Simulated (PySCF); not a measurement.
Gas-phase reaction: 3 AlCH₃ + 2 C₂H₆ → 3 AlH(CH₃)₂ + C

Energies from PySCF, thermal terms from the rigid-rotor harmonic-oscillator model, ideal gas at 1 bar. † marks an energy on the PBE0/def2-TZVP geometry and frequencies; other levels use their own. MP2 freezes the core. 6-31G* has spherical d functions here. Open shells (unrestricted): C (multiplicity 3, electronic degeneracy 9); the rest are closed-shell singlets. Spin-orbit splitting is ignored; it lowers the true energy and changes the entropy of C. B3LYP is the form with VWN-RPA correlation. Methyl groups turn as free rotors in AlH(CH₃)₂. AlCH₃, AlH(CH₃)₂: computed as isolated molecules; such fragments, hydroxides, amides, oligomers or adducts are transient or little studied in the gas. MP2 isn't extrapolated to the basis-set limit; its ΔH°(298 K) is 357.6 kJ in def2-SVP and 335.8 kJ in def2-TZVPP. The harmonic model lacks anharmonicity and excited electronic states, which grow with temperature; levels with a mode under 35 cm⁻¹ are left out. Internal rotation in C₂H₆ is treated as a harmonic vibration of one conformer, which makes the entropy rough.

ΔH° and ΔS° at 298 K: B3LYP/6-31G* 403 kJ, -84 J/K; MP2/def2-SVP† 358 kJ, -84 J/K; MP2/def2-TZVPP† 336 kJ, -84 J/K; PBE0/def2-QZVP† 369 kJ, -84 J/K; PBE0/def2-SVP† 385 kJ, -84 J/K; r2SCAN/def2-TZVP† 306 kJ, -84 J/K.

### Question
With the heat capacities included, give log10 K (1 bar) at 600, 800, 1600, 1800, 2000 K from B3LYP/6-31G*, MP2/def2-SVP†, MP2/def2-TZVPP†, PBE0/def2-QZVP†, PBE0/def2-SVP†, r2SCAN/def2-TZVP†.

### Answer
```
T (K)  B3LYP/6-31G*  MP2/def2-SVP†  MP2/def2-TZVPP†  PBE0/def2-QZVP†  PBE0/def2-SVP†  r2SCAN/def2-TZVP†
-----  ------------  -------------  ---------------  ---------------  --------------  -----------------
600           -39.1          -35.2            -33.3            -36.2           -37.5              -30.7
800           -30.1          -27.1            -25.7            -27.9           -28.9              -23.8
1600          -16.2          -14.7            -14.0            -15.0           -15.6              -13.0
1800          -14.6          -13.3            -12.6            -13.6           -14.0              -11.8
2000          -13.3          -12.1            -11.5            -12.4           -12.8              -10.8
```
